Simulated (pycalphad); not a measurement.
CALPHAD calculation (pycalphad, COST 507 light-alloy database (1999)), 1 atm. The data set is of 1999 and partly superseded. The system is extrapolated from its subsystems; higher-order compounds may be missing. Phase fractions are per mole of atoms. Kinetics are ignored, which matters at the lower temperatures.

Question: Give the equilibrium state of Mg-1.97Cu-0.6301Al-1.369Zn (wt.%) at 525 K.

Answer: hcp, fraction 0.977, with <0.01 Cu, 0.06 Al, 0.85 Zn wt.%; LAVES_C36, fraction 0.023, with 51.5 Cu, 14.9 Al, 14.4 Zn wt.%.

Question: Give the equilibrium state of Mg-1.97Cu-0.6301Al-1.369Zn (wt.%) at 400 K.

Answer: hcp, fraction 0.975, with <0.01 Cu, 0.02 Al, 0.55 Zn wt.%; LAVES_C36, fraction 0.022, with 49.5 Cu, 16.9 Al, 13.9 Zn wt.%; LAVES_C15, fraction 0.003, with 30.0 Cu, 0.51 Al, 53.6 Zn wt.%.

Database names, with the compositions (at.%) that they take in these runs: LAVES_C15: Zn 4-44 Cu 22-42 Mg 33 Al 0-23; LAVES_C36: Zn 6-46 Cu 19-35 Mg 33 Al 2-29.
